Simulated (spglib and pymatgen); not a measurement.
## Gd3GaC: one structure

```yaml
crystal:
  lattice:
    - [4.90815, 0.00000, 0.00000]
    - [0.00000, 4.90815, 0.00000]
    - [0.00000, 0.00000, 4.90815]
  atoms:
    - { symbol: Gd, position: [0.50000, 0.00000, 0.00000] }
    - { symbol: Gd, position: [0.00000, 0.50000, 0.00000] }
    - { symbol: Gd, position: [0.00000, 0.00000, 0.50000] }
    - { symbol: Ga, position: [0.50000, 0.50000, 0.50000] }
    - { symbol: C, position: [0.00000, 0.00000, 0.00000] }
```

Question: Give the reciprocal lattice vectors (with 2π) and the volume of the Brillouin zone.

Answer: rows in 1/Å:
```
1.2802  0.0000  0.0000
0.0000  1.2802  0.0000
0.0000  0.0000  1.2802
```

Zone volume 2.098 Å⁻³.

Question: Reduce the Γ-centred 6×6×6 Monkhorst–Pack mesh by symmetry and time reversal: how many points are left?

Answer: 20 of 216.

The structure is the DFT-relaxed one (GGA, GGA+U or r2SCAN) of Materials Project entry mp-1207153. Worked out with spglib and pymatgen to 0.01 Å.
